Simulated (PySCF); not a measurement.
Br₃Si, SMILES Br[Si](Br)Br, multiplicity 2.

The structure is a stationary point at PBE0-D3(BJ)/def2-SVP. The isomer is the one that the SMILES or the coordinates give; other isomers of the formula were not compared.

These are PBE/def2-TZVP (PySCF) values and carry that method's errors.

Gas-phase values at a fixed geometry.

| Property | Result |
|---|---|
| total energy | -8010.77109 hartree |
| point group | C3v |
| α spin, highest occupied and lowest empty level | -5.79 and -1.90 eV |
| β spin, highest occupied and lowest empty level | -7.34 and -4.50 eV |
| dipole moment | 0.32 D |
| quadrupole, principal values (traceless, Buckingham form, about the centre of nuclear charge) | -0.20, -0.20, 0.40 D·Å |
| mean static polarisability | 89.3 bohr³ (13.23 Å³) |
| polarisability, principal values | 63.7, 102.1, 102.1 bohr³ |
| ⟨S²⟩ | 0.752 (pure state 0.75) |
